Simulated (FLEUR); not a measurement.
# DyCuGe: which magnetic order is lowest

Does DyCuGe prefer parallel or opposed moments?

Method: PBE with U = 6 eV on Dy f; all-electron FLAPW, Dirac cores, scalar-relativistic bands, in FLEUR MaX-R8.1.

## 1. The structure

It takes space group P6_3mc (No. 186, hexagonal). Conventional cell: a = 4.232 Å, b = 4.232 Å, c = 7.203 Å, α = 90.00°, β = 90.00°, γ = 120.00°. Nearest to Dy lie 6 Cu at 2.89 to 3.20 Å and 6 Ge at 2.93 to 3.15 Å. Cu has 4 Ge at 2.48 to 3.16 Å and 6 Dy at 2.89 to 3.20 Å nearest. Nearest to Ge lie 4 Cu at 2.48 to 3.16 Å and 6 Dy at 2.93 to 3.15 Å. Farther neighbours are not listed.

Structure file:

```xyz
6
Lattice="4.2321 0.0000 0.0000 -2.1160 3.6651 0.0000 0.0000 0.0000 7.2032" Properties=species:S:1:pos:R:3 pbc="T T T"
Dy    0.0000    0.0000    1.8778
Dy    0.0000    0.0000    5.4794
Cu    0.0000    2.4434    0.3372
Cu    2.1160    1.2217    3.9389
Ge    2.1160    1.2217    7.0944
Ge    0.0000    2.4434    3.4928
```

The cell comes from a database of computed structures and need not be the stable phase.

## 2. Order 1, typed as ferro ++

The parallel start is the test of whether parallel moments hold. A Hubbard U acts on the open shell, since semilocal functionals spread its electrons too much.

The file n_mmp_mat seeds the f occupations with whole cubic orbitals by Hund's first rule, so that the U acts from the first pass. inpgen writes inp.xml from crystal.txt; cutoffs, mixing, functional, smearing and local orbitals are then set in the file. The k list default-1 (kpts.xml, not shown) is a Γ-centred 10×10×6 mesh; where the ranks do not divide the number of points, some are split in two of half the weight.

Input file inp.xml:

```
<?xml version="1.0" encoding="UTF-8" standalone="no"?>
<fleurInput fleurInputVersion="0.39">
   <comment>
      DyCuGe
   </comment>
   <calculationSetup>
      <cutoffs Kmax="3.6" Gmax="10.8" GmaxXC="10.8" numbands="0"/>
      <scfLoop itmax="120" minDistance="0.0001" maxIterBroyd="15" imix="Anderson" alpha="0.05" precondParam="0.0" spinf="2.0" sdNocoIR="T"/>
      <coreElectrons ctail="T" frcor="F" kcrel="0" coretail_lmax="0"/>
      <xcFunctional name="pbe" relativisticCorrections="F"/>
      <magnetism jspins="2"/>
      <soc l_soc="F" theta="0.0" phi="0.0" spav="F"/>
      <expertModes spex="0" secvar="F"/>
      <geometryOptimization l_f="F" forcealpha="1.0" forcemix="BFGS" epsdisp="0.00001" epsforce="0.00001"/>
      <ldaU l_linMix="F" mixParam="0.05" spinf="1.0"/>
   </calculationSetup>
   <cell>
      <bzIntegration valenceElectrons="90.0" mode="hist" fermiSmearingEnergy="0.0055124">
         <kPointListSelection listName="default-1"/>
         <xi:include xmlns:xi="http://www.w3.org/2001/XInclude" href="kpts.xml"> </xi:include>
      </bzIntegration>
      <xi:include xmlns:xi="http://www.w3.org/2001/XInclude" href="sym.xml"> </xi:include>
      <bulkLattice scale="1.0">
         <bravaisMatrix>
            <row-1>    7.9974847314013351    -0.0000000000377945     0.0000000000000000</row-1>
            <row-2>   -3.9987423656817702     6.9260249437722736     0.0000000000000000</row-2>
            <row-3>    0.0000000000000000     0.0000000000000000    13.6121547025995202</row-3>
         </bravaisMatrix>
      </bulkLattice>
   </cell>
   <atomSpecies>
      <species name="Dysprosium5.001" element="Dy" atomicNumber="66">
         <mtSphere radius="2.8" gridPoints="925" logIncrement="0.014"/>
         <atomicCutoffs lmax="10" lnonsphr="8"/>
         <electronConfig flipSpins="F">
            <coreConfig>(1s1/2) (2s1/2) (2p1/2) (2p3/2) (3s1/2) (3p1/2) (3p3/2) (4s1/2) (3d3/2) (3d5/2) (4p1/2) (4p3/2) (4d3/2) (4d5/2)</coreConfig>
            <valenceConfig>(5s1/2) (5p1/2) (5p3/2) (6s1/2) (4f5/2) (4f7/2)</valenceConfig>
            <stateOccupation state="(4f5/2)" spinUp="3.0" spinDown="1.2857142857143"/>
            <stateOccupation state="(4f7/2)" spinUp="4.0" spinDown="1.7142857142857"/>
         </electronConfig>
         <energyParameters s="6" p="6" d="5" f="4"/>
         <ldaU l="3" U="6.0" J="0.0" l_amf="F"/>
         <lo type="SCLO" l="0" n="5" eDeriv="0"/>
         <lo type="SCLO" l="1" n="5" eDeriv="0"/>
      </species>
      <species name="Copper (Cu)" element="Cu" atomicNumber="29">
         <mtSphere radius="2.29" gridPoints="757" logIncrement="0.016"/>
         <atomicCutoffs lmax="8" lnonsphr="6"/>
         <electronConfig flipSpins="F">
            <coreConfig>(1s1/2) (2s1/2) (2p1/2) (2p3/2) (3s1/2) (3p1/2) (3p3/2)</coreConfig>
            <valenceConfig>(4s1/2) (3d3/2) (3d5/2)</valenceConfig>
            <stateOccupation state="(4s1/2)" spinUp="0.500000" spinDown="0.500000"/>
         </electronConfig>
         <energyParameters s="4" p="4" d="3" f="4"/>
      </species>
      <species name="Germanium (Ge)" element="Ge" atomicNumber="32">
         <mtSphere radius="2.29" gridPoints="757" logIncrement="0.016"/>
         <atomicCutoffs lmax="8" lnonsphr="6"/>
         <electronConfig flipSpins="F">
            <coreConfig>(1s1/2) (2s1/2) (2p1/2) (2p3/2) (3s1/2) (3p1/2) (3p3/2)</coreConfig>
            <valenceConfig>(4s1/2) (3d3/2) (3d5/2) (4p1/2) (4p3/2)</valenceConfig>
            <stateOccupation state="(4p1/2)" spinUp="0.333333" spinDown="0.333333"/>
            <stateOccupation state="(4p3/2)" spinUp="0.666667" spinDown="0.666667"/>
         </electronConfig>
         <energyParameters s="4" p="4" d="3" f="4"/>
      </species>
   </atomSpecies>
   <atomGroups>
      <atomGroup species="Dysprosium5.001">
         <relPos label="                   1">.0000000000 .0000000000 .2606871800</relPos>
         <relPos label="                   2">.0000000000 .0000000000 -.2393128200</relPos>
         <force calculate="T" relaxXYZ="TTT"/>
      </atomGroup>
      <atomGroup species="Copper (Cu)">
         <relPos label="                   3">1.000/3.000 -1.000/3.000 .0468191200</relPos>
         <relPos label="                   4">-1.000/3.000 1.000/3.000 -.4531808800</relPos>
         <force calculate="T" relaxXYZ="TTT"/>
      </atomGroup>
      <atomGroup species="Germanium (Ge)">
         <relPos label="                   5">-1.000/3.000 1.000/3.000 -.0151063000</relPos>
         <relPos label="                   6">1.000/3.000 -1.000/3.000 .4848937000</relPos>
         <force calculate="T" relaxXYZ="TTT"/>
      </atomGroup>
   </atomGroups>
   <output dos="F" band="F" slice="F">
      <bandDOS minEnergy="-.5*Htr" maxEnergy="0.5*Htr" sigma="0.015" storeEVData="T"/>
      <plotting iplot="0" polar="F">
         <plot TwoD="T" vec1="  1.0  0.0  0.0" vec2="  0.0  1.0  0.0" vec3="  0.0  0.0  1.0" zero="  0.0  0.0  0.0" file="plot"/>
      </plotting>
      <moessbauerParams electricFieldGradient="F" isomerShift="F" coreHyperfine="F" valenceHyperfine="F"/>
   </output>
</fleurInput>
```

Input file crystal.txt:

```
DyCuGe
&input film=F cartesian=F /
4.23208666446  -0.00000000002  0.00000000000
-2.11604333222  3.66509456244  0.00000000000
0.00000000000  0.00000000000  7.20324206000
1.8897261246
1.0 1.0 1.0

6
66 0.00000000000  0.00000000000  0.26068718000 : 5.001
66 0.00000000000  0.00000000000  0.76068718000 : 5.001
29 0.33333333333  0.66666666667  0.04681912000
29 0.66666666667  0.33333333333  0.54681912000
32 0.66666666667  0.33333333333  0.98489370000
32 0.33333333333  0.66666666667  0.48489370000

&kpt div1=10 div2=10 div3=6 gamma=T /
```

Launch:

```bash
$ OMP_NUM_THREADS=1 inpgen -f crystal.txt > inpgen.log  # inp.xml is then edited as shown
$ OMP_NUM_THREADS=1 mpirun -n 4 fleur_MPI > fleur.log
```

Output:

```text
Welcome to FLEUR        (www.flapw.de)
      MaX-Release 8.1          (www.max-centre.eu)

 ========== k-point set info ==========
 Selected k-point list: default-1
 k-point list type: mesh
 10 x 10 x 6
 Number of k points: 56

 ------------Calculation Setup---------------------------
 Number of MPI-tasks      :            4
 Number of PE/node        :            4
 Number of OMP-threads    :            1
 k-points in parallel     :            4
 pe's per k-point         :            1
 No of k-point loops      :           14
 Eigenvalue solver        :       lapack
 Number of basis functions:          648
 Approximate size of matrices (H+S) per k-point:         0.013 GB
 --------------------------------------------------------
 Iteration:     1   Distance:      48.14130404 me/bohr^3
 Iteration:     2   Distance:      37.68535530 me/bohr^3
 Iteration:     3   Distance:      35.85764833 me/bohr^3
 Iteration:     4   Distance:      30.63102109 me/bohr^3
 Iteration:     5   Distance:      85.11632388 me/bohr^3
 Iteration:     6   Distance:      51.30853920 me/bohr^3
 Invalid elements in DFT+U matrix after mixing:
 Reset of history
 Iteration:     7   Distance:      54.39779542 me/bohr^3
 Iteration:     8   Distance:      47.67602732 me/bohr^3
 Iteration:     9   Distance:      12.27033428 me/bohr^3
 Iteration:    10   Distance:      11.98576078 me/bohr^3
[... 33 iterations left out ...]
 Iteration:    44   Distance:       0.00088806 me/bohr^3
 Iteration:    45   Distance:       0.00079458 me/bohr^3
 Iteration:    46   Distance:       0.00059903 me/bohr^3
 Iteration:    47   Distance:       0.00058018 me/bohr^3
 Iteration:    48   Distance:       0.00066697 me/bohr^3
 Iteration:    49   Distance:       0.00035869 me/bohr^3
 Iteration:    50   Distance:       0.00017855 me/bohr^3
 Iteration:    51   Distance:       0.00017226 me/bohr^3
 Iteration:    52   Distance:       0.00014330 me/bohr^3
 Iteration:    53   Distance:       0.00006416 me/bohr^3

 ********************************************************************
 Run finished successfully
 Stop message:
   all done
 ********************************************************************

--- out.xml (last complete iteration) ---
<iteration numberForCurrentRun="   53" overallNumber="   53">
         [... left out ...]
         <bandgap value="0.0063989249" units="eV"/>
         <sumValenceSingleParticleEnergies value="-15.1711688105" units="Htr"/>
         <FermiEnergy value="0.3292138530" units="Htr"/>
         <valenceDensity>
            <mtCharges spin="1">
               <mtCharge atomType="1" total="11.6201377" s="1.0982357" p="3.0322556" d="0.4991579" f="6.9865756"/>
               <mtCharge atomType="2" total="5.0324182" s="0.2367728" p="0.2024505" d="4.5877723" f="0.0044815"/>
               <mtCharge atomType="3" total="6.1727685" s="0.5427811" p="0.6359135" d="4.9872290" f="0.0053695"/>
            </mtCharges>
            <mtCharges spin="2">
               <mtCharge atomType="1" total="6.5448777" s="1.0910281" p="3.0168515" d="0.4090003" f="2.0239429"/>
               <mtCharge atomType="2" total="5.0420394" s="0.2406778" p="0.2038576" d="4.5920813" f="0.0044801"/>
               <mtCharge atomType="3" total="6.2034344" s="0.5484998" p="0.6620540" d="4.9862165" f="0.0052198"/>
            </mtCharges>
            <spinDependentCharge spin="1" total="50.0791609" interstitial="4.4285122" mtSpheres="45.6506488"/>
            <spinDependentCharge spin="2" total="39.9208391" interstitial="4.3401360" mtSpheres="35.5807030"/>
            <totalCharge value="90.0000000000"/>
         </valenceDensity>
         [... left out ...]
         <allElectronCharges>
            <spinDependentCharge spin="1" total="132.0791609" interstitial="4.4337150" mtSpheres="127.6454459"/>
            <spinDependentCharge spin="2" total="121.9208391" interstitial="4.3453436" mtSpheres="117.5754955"/>
            <totalCharge value="253.9999999327"/>
         </allElectronCharges>
         <magneticMomentsInMTSpheres units="muBohr">
            <globalMagMoment atomType="1" vec="0.00000   0.00000   5.07526"/>
            <localMagMoment atomType="1" vec="0.00000   0.00000   5.07526"/>
            <globalMagMoment atomType="2" vec="0.00000   0.00000  -0.00962"/>
            <localMagMoment atomType="2" vec="0.00000   0.00000  -0.00962"/>
            <globalMagMoment atomType="3" vec="0.00000   0.00000  -0.03067"/>
            <localMagMoment atomType="3" vec="0.00000   0.00000  -0.03067"/>
         </magneticMomentsInMTSpheres>
         <moessbauerParams unitsHFF="kG" unitsIS="e/bohr^3" unitsEFG="Htr/bohr^2">
         </moessbauerParams>
         <totalEnergy value="   -31845.1166646462" units="Htr">
            <sumOfEigenvalues value="   -19255.4207100922">
               <coreElectrons value="-19240.2495412816"/>
               <valenceElectrons value="-15.1711688105"/>
            </sumOfEigenvalues>
            <densityCoulombPotentialIntegral value="-52531.9734057966"/>
            <densityEffectivePotentialIntegral value="-53607.1238404353"/>
            <chargeDenXCDenIntegral value="-823.9902674409"/>
            <FockExchangeEnergyValence value="0.0000000000"/>
            <FockExchangeEnergyCore value="0.0000000000"/>
            <atomTypeDependentContributions atomType="1">
               <electronNucleiInteractionDifferentMTs value="29965.1225360109"/>
               <MadelungTerm value="-61.3463850113"/>
            </atomTypeDependentContributions>
            <atomTypeDependentContributions atomType="2">
               <electronNucleiInteractionDifferentMTs value="3979.8052314015"/>
               <MadelungTerm value="-20.7073723902"/>
            </atomTypeDependentContributions>
            <atomTypeDependentContributions atomType="3">
               <electronNucleiInteractionDifferentMTs value="5050.8608710951"/>
               <MadelungTerm value="-30.9745254320"/>
            </atomTypeDependentContributions>
            <dftUCorrection value="-1.9740966908"/>
            <tkbTimesEntropy value="0.0036466248"/>
            <freeEnergy value="-31845.1203112710"/>
            <extrapolationTo0K value="-31845.1184879586"/>
         </totalEnergy>
         <ldaUDensityMatrix>
            <densityMatrixFor spin="1" atomType="1" uIndex="1" l="3" U="6.00000000" J="0.00000000">
               (+0.99798,+0.00000) (+0.00000,+0.00000) (+0.00000,+0.00000) (-0.00004,+0.00010) (+0.00000,+0.00000) (+0.00000,+0.00000) (-0.00010,+0.00000)
               (+0.00000,+0.00000) (+0.99824,+0.00000) (+0.00000,+0.00000) (+0.00000,+0.00000) (+0.00004,+0.00000) (+0.00000,+0.00000) (+0.00000,+0.00000)
               (+0.00000,+0.00000) (+0.00000,+0.00000) (+0.99856,+0.00000) (+0.00000,+0.00000) (+0.00000,+0.00000) (+0.00004,+0.00000) (+0.00000,+0.00000)
               (-0.00004,-0.00010) (+0.00000,+0.00000) (+0.00000,+0.00000) (+0.99701,+0.00000) (+0.00000,+0.00000) (+0.00000,+0.00000) (-0.00004,-0.00010)
               (+0.00000,+0.00000) (+0.00004,+0.00000) (+0.00000,+0.00000) (+0.00000,+0.00000) (+0.99856,+0.00000) (+0.00000,+0.00000) (+0.00000,+0.00000)
               (+0.00000,+0.00000) (+0.00000,+0.00000) (+0.00004,+0.00000) (+0.00000,+0.00000) (+0.00000,+0.00000) (+0.99824,+0.00000) (+0.00000,+0.00000)
               (-0.00010,+0.00000) (+0.00000,+0.00000) (+0.00000,+0.00000) (-0.00004,+0.00010) (+0.00000,+0.00000) (+0.00000,+0.00000) (+0.99798,+0.00000)
            </densityMatrixFor>
            <densityMatrixFor spin="2" atomType="1" uIndex="1" l="3" U="6.00000000" J="0.00000000">
               (+0.00689,+0.00000) (+0.00000,+0.00000) (+0.00000,+0.00000) (-0.00065,+0.00147) (+0.00000,+0.00000) (+0.00000,+0.00000) (+0.00108,+0.00000)
               (+0.00000,+0.00000) (+0.99486,+0.00000) (+0.00000,+0.00000) (+0.00000,+0.00000) (-0.00093,-0.00362) (+0.00000,+0.00000) (+0.00000,+0.00000)
               (+0.00000,+0.00000) (+0.00000,+0.00000) (+0.00729,+0.00000) (+0.00000,+0.00000) (+0.00000,+0.00000) (-0.00093,+0.00362) (+0.00000,+0.00000)
               (-0.00065,-0.00147) (+0.00000,+0.00000) (+0.00000,+0.00000) (+0.00585,+0.00000) (+0.00000,+0.00000) (+0.00000,+0.00000) (-0.00065,-0.00147)
               (+0.00000,+0.00000) (-0.00093,+0.00362) (+0.00000,+0.00000) (+0.00000,+0.00000) (+0.00729,+0.00000) (+0.00000,+0.00000) (+0.00000,+0.00000)
               (+0.00000,+0.00000) (+0.00000,+0.00000) (-0.00093,-0.00362) (+0.00000,+0.00000) (+0.00000,+0.00000) (+0.99486,+0.00000) (+0.00000,+0.00000)
               (+0.00108,+0.00000) (+0.00000,+0.00000) (+0.00000,+0.00000) (-0.00065,+0.00147) (+0.00000,+0.00000) (+0.00000,+0.00000) (+0.00689,+0.00000)
            </densityMatrixFor>
         </ldaUDensityMatrix>
         <ldaUDensityMatrixConvergence>
            <distance spin="1" distance="0.000000"/>
            <distance spin="2" distance="0.000003"/>
         </ldaUDensityMatrixConvergence>
         <densityConvergence units="me/bohr^3">
            <chargeDensity spin="1" distance="0.0000452098"/>
            <chargeDensity spin="2" distance="0.0000390219"/>
            <overallChargeDensity distance="0.0000549284"/>
            <spinDensity distance="0.0000641572"/>
         </densityConvergence>
      </iteration>
```

Run time: 10 min. Hardware: 4 MPI ranks of Arm Neoverse V1, shared host; peak memory 0.44 GiB.

Spin moment in the muffin-tin sphere by atom:

```csv
atom,spin moment in the muffin-tin sphere (μB)
Dy1,5.08
Dy2,5.08
Cu3,-0.01
Cu4,-0.01
Ge5,-0.03
Ge6,-0.03
```

This step gave:

```yaml
free_energy: -866549.8688 eV
program_s_band_gap_on_this_mesh_in_a_metal_only_a_level_spacing: 0.006399 eV
magnetization: 10.16 μB
final_state: ferromagnetic
```

After 53 cycles the largest moment stands at 5.08 μB.

(Continued in part 2 of 3.)

[Logs and program files are shortened in this print: banners, set-up blocks, solver, clock and traceback lines can be left out without a mark of their own.]

[Logs are printed without paths, hosts, clocks, repeated set-up lines and the standing remarks that a program may print on its own settings, such as how far it seeks lower states.]

[Hosts, paths, dates, database ids (printed as entryN), source tags and the programs' standing remarks are cut or masked in the printed files.]

[Where a cell is said to come from a database of computed structures, the database is the Materials Project.]
